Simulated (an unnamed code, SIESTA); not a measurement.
## HfNi (P1, 4 atoms in the cell) computed with different codes at matched settings

Self-consistent single point.

```
HfNi
1.0
    1.60093    -4.91694     0.00000
    1.60093     4.91694     0.00000
    0.00000     0.00000     4.03489
Hf Ni
2 2
Direct
  0.85959   0.13978   0.74521
  0.14608   0.86198   0.24918
  0.57669   0.40886   0.75596
  0.41764   0.58938   0.24965
```

Shared settings, as the unnamed code writes them: kpoints.mp_grid.grid = 6 6 5; magnetization.spin_orbit = true; scf.occupations.method = fermi_dirac; scf.occupations.width = 0.1 eV. Potentials and cutoffs stand in the table.

```csv
code,model,pressure (GPa),largest force (eV/Å),cutoff
unnamed code,"PBEsol with spin-orbit coupling, PAW files made with PBE",-2.25,0.305,default
SIESTA,"GGA PBEsol with spin-orbit coupling, numerical atomic orbitals DZP, PseudoDojo PBEsol fully relativistic norm-conserving potentials (rewritten from UPF to PSML)",–,0.256,grid 400 Ry
```

Size of the force on each atom (eV/Å): Sizes of forces hide their directions.

```csv
code,Hf1,Hf2,Ni3,Ni4
unnamed code,0.172,0.283,0.305,0.269
SIESTA,0.148,0.208,0.256,0.172
```

A dash marks a value that a program does not give, or that is left out as unsure.

The spread over the programs that give each value: largest force within 0.049 eV/Å.

SIESTA uses small atom-centred bases, whose incompleteness enters pressures, forces and empty levels differently from a plane-wave cutoff.

The starting cell comes from a database of computed structures (which also holds hypothetical and non-ambient phases and stackings), without a prior relaxation at this level. Its atoms were displaced at random from the sites of space group no. 63.

Keys are those of the unnamed code.
